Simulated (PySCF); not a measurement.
Gas-phase reaction: CH₂ + C₃H₈ → 2 C₂H₅

Energies from PySCF (xtb for GFN2), thermal terms from the rigid-rotor harmonic-oscillator model, ideal gas at 1 bar. Table values come from the NASA 1993 polynomials. † marks an energy on the PBE0/def2-TZVP geometry and frequencies; other levels use their own. MP2 freezes the core. 6-31G* has spherical d functions here. Open shells (unrestricted): CH₂ (multiplicity 3), C₂H₅ (multiplicity 2); the rest are closed-shell singlets. GFN2 has no spin-polarisation term. B3LYP is the form with VWN-RPA correlation. MP2 isn't extrapolated to the basis-set limit. The table's entry may be an old estimate for CH₂, C₂H₅ (not checked at source).

| level | ΔH°(298 K), kJ |
|---|---|
| table | -46.8 |
| B3LYP/6-31G* | -60.8 |
| GFN2-xTB | ? |
| MP2/def2-TZVPP† | ? |
| PBE/def2-TZVP† | -64.2 |
| r2SCAN/def2-TZVP† | ? |

Q: Complete the blanks.

A: 
- GFN2-xTB, ΔH°(298 K), kJ: -89.0
- MP2/def2-TZVPP†, ΔH°(298 K), kJ: -30.4
- r2SCAN/def2-TZVP†, ΔH°(298 K), kJ: -63.1
